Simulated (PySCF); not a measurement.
Gas-phase reaction: SiH3F + F + 2 SiF2 = 3 SiHF2

Method: PySCF energies (xtb for GFN2) plus ideal-gas RRHO corrections (1 bar). † marks an energy on the PBE0/def2-TZVP geometry and frequencies; other levels use their own. CCSD(T) freezes the core. 6-31G* has spherical d functions here. Open shells (unrestricted): F (multiplicity 2, electronic degeneracy 6), SiHF2 (multiplicity 2); the rest are closed-shell singlets. GFN2 has no spin-polarisation term. Spin-orbit splitting is ignored; it lowers the true energy and changes the entropy of F. B3LYP is the form with VWN-RPA correlation. SiHF2: computed as isolated molecules; such fragments, hydroxides, amides, oligomers or adducts are transient or little studied in the gas. CCSD(T) isn't extrapolated to the basis-set limit; its ΔH°(298 K) is -161.3 kJ in def2-SVP and -210.9 kJ in def2-TZVPP. The harmonic model lacks anharmonicity and excited electronic states, which grow with temperature; levels with a mode under 35 cm⁻¹ are left out.

| level | ΔE electronic, kJ | ΔH°(298 K), kJ | ΔS°(298 K), J/K | ΔG°(1400 K), kJ |
|---|---|---|---|---|
| B3LYP/def2-TZVP† | -227 | -224 | -97 | -89 |
| CCSD(T)/def2-SVP† | -164 | -161 | -97 | -26 |
| CCSD(T)/def2-TZVPP† | -214 | -211 | -97 | -76 |
| GFN2-xTB | -171 | -167 | -89 | -45 |
| HF/6-31G* | -182 | -177 | -98 | -39 |
| M06-2X/def2-TZVP† | -251 | -248 | -97 | -113 |
| PBE/def2-SVP | -242 | -241 | -95 | -108 |
| PBE/def2-TZVP† | -262 | -259 | -97 | -124 |
| PBE0/def2-SVP† | -226 | -224 | -97 | -88 |
| PBE0/def2-TZVP | -257 | -254 | -97 | -119 |
| LDA/def2-TZVP† | -315 | -312 | -97 | -177 |
ΔH° is lowest at LDA/def2-TZVP† and highest at CCSD(T)/def2-SVP†. No reference value is set beside these.
